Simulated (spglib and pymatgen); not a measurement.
Space group P4/mmm (No. 123); a = b = 3.3601 Å, c = 9.4353 Å, α = β = γ = 90.00°

| atom | site | symmetry | x | y | z |
|---|---|---|---|---|---|
| Ca | 1a | 4/mmm | 0.0000 | 0.0000 | 0.0000 |
| Cd | 2h | 4mm | 0.5000 | 0.5000 | 0.2525 |
| Cd | 1b | 4/mmm | 0.0000 | 0.0000 | 0.5000 |
| O | 2g | 4mm | 0.0000 | 0.0000 | 0.2517 |
| O | 1c | 4/mmm | 0.5000 | 0.5000 | 0.0000 |
| O | 1d | 4/mmm | 0.5000 | 0.5000 | 0.5000 |

Question: Decompose the zone-centre vibrations into irreducible representations and say which are IR or Raman active.

Answer: Point group 4/mmm, 8 atoms in the primitive cell, 24 modes. Γ = 2A1g + 2Eg + 6A2u + 6Eu. Acoustic: A2u + Eu. IR active: 5A2u + 5Eu. Raman active: 2A1g + 2Eg. Silent: none. (Labels as in phonopy's character tables, standard setting.)

Structure: Materials Project mp-1227236, relaxed with DFT. Analysis: spglib and pymatgen, 0.01 Å.
